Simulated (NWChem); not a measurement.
```
               SMILES            formula  geometry optimised at
-  ------------------  -----------------  ---------------------
A  [O+]#[C-]->[Cu][I]              CCuIO          PBE0/def2-SVP
B      [SiH3][Pb][Br]  PbSiH3Br, singlet          PBE0/def2-SVP
C       [F][Pb][SiH3]   PbSiH3F, singlet          PBE0/def2-SVP
D       [SiH3][Pb][I]   PbSiH3I, singlet          PBE0/def2-SVP
```

### Question
Rank by static isotropic polarisability, lowest first, as NWChem gives it at PBE0/def2-SVPD; def2 core potentials past Kr.

### Answer
A (78.8 bohr³), C (80.9 bohr³), B (106.7 bohr³), D (123.2 bohr³)
